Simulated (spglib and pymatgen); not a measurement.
Lu$_{2}$Cu(B$_{2}$O$_{5}$)$_{2}$: monoclinic, a = 4.5613 Å, b = 7.2063 Å, c = 9.2980 Å, α = 90.00°, β = 90.08°, γ = 90.00°.

Compute d for (112) and (102) and their interplanar angle.

d(112) = 2.965 Å, d(102) = 3.254 Å, angle between normals 24.3°; both lie in the zone [2 0 -1].

Give the spacings of the planes (-1 0 1) and (-1 -1 2) and the angle between them.

d(-1 0 1) = 4.097 Å, d(-1 -1 2) = 2.969 Å, angle between normals 30.1°; both lie in the zone [111].

Give the spacings of the planes (-2 3 3) and (032) and the angle between them.

d(-2 3 3) = 1.460 Å, d(032) = 2.134 Å, angle between normals 40.9°; both lie in the zone [-3 4 -6].

The structure is the DFT-relaxed one (GGA, GGA+U or r2SCAN) of Materials Project entry mp-17268. By spglib and pymatgen, symprec 0.01 Å.
